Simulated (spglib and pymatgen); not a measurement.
Sn₇Os₃ in Im-3m

Space group Im-3m (No. 229); a = b = c = 9.438 Å, α = β = γ = 90.00°

```csv
atom,site,symmetry,x,y,z
Sn,12d,-4m.2,0.0000,0.2500,0.5000
Sn,16f,.3m,0.1605,0.1605,0.1605
Os,12e,4m.m,0.0000,0.0000,0.3438
```

List all atoms of the conventional cell.

40 atoms, in fractional coordinates:

| atom | x | y | z |
|---|---|---|---|
| Sn | 0.0000 | 0.2500 | 0.5000 |
| Sn | 0.0000 | 0.5000 | 0.2500 |
| Sn | 0.0000 | 0.5000 | 0.7500 |
| Sn | 0.0000 | 0.7500 | 0.5000 |
| Sn | 0.2500 | 0.0000 | 0.5000 |
| Sn | 0.2500 | 0.5000 | 0.0000 |
| Sn | 0.5000 | 0.0000 | 0.2500 |
| Sn | 0.5000 | 0.0000 | 0.7500 |
| Sn | 0.5000 | 0.2500 | 0.0000 |
| Sn | 0.5000 | 0.7500 | 0.0000 |
| Sn | 0.7500 | 0.0000 | 0.5000 |
| Sn | 0.7500 | 0.5000 | 0.0000 |
| Sn | 0.1605 | 0.1605 | 0.1605 |
| Sn | 0.1605 | 0.1605 | 0.8395 |
| Sn | 0.1605 | 0.8395 | 0.1605 |
| Sn | 0.1605 | 0.8395 | 0.8395 |
| Sn | 0.3395 | 0.3395 | 0.3395 |
| Sn | 0.3395 | 0.3395 | 0.6605 |
| Sn | 0.3395 | 0.6605 | 0.3395 |
| Sn | 0.3395 | 0.6605 | 0.6605 |
| Sn | 0.6605 | 0.3395 | 0.3395 |
| Sn | 0.6605 | 0.3395 | 0.6605 |
| Sn | 0.6605 | 0.6605 | 0.3395 |
| Sn | 0.6605 | 0.6605 | 0.6605 |
| Sn | 0.8395 | 0.1605 | 0.1605 |
| Sn | 0.8395 | 0.1605 | 0.8395 |
| Sn | 0.8395 | 0.8395 | 0.1605 |
| Sn | 0.8395 | 0.8395 | 0.8395 |
| Os | 0.0000 | 0.0000 | 0.3438 |
| Os | 0.0000 | 0.0000 | 0.6562 |
| Os | 0.0000 | 0.3438 | 0.0000 |
| Os | 0.0000 | 0.6562 | 0.0000 |
| Os | 0.1562 | 0.5000 | 0.5000 |
| Os | 0.3438 | 0.0000 | 0.0000 |
| Os | 0.5000 | 0.1562 | 0.5000 |
| Os | 0.5000 | 0.5000 | 0.1562 |
| Os | 0.5000 | 0.5000 | 0.8438 |
| Os | 0.5000 | 0.8438 | 0.5000 |
| Os | 0.6562 | 0.0000 | 0.0000 |
| Os | 0.8438 | 0.5000 | 0.5000 |

Coordinates from mp-2729 of the Materials Project (computed, not measured). Analysis: spglib and pymatgen, 0.01 Å.
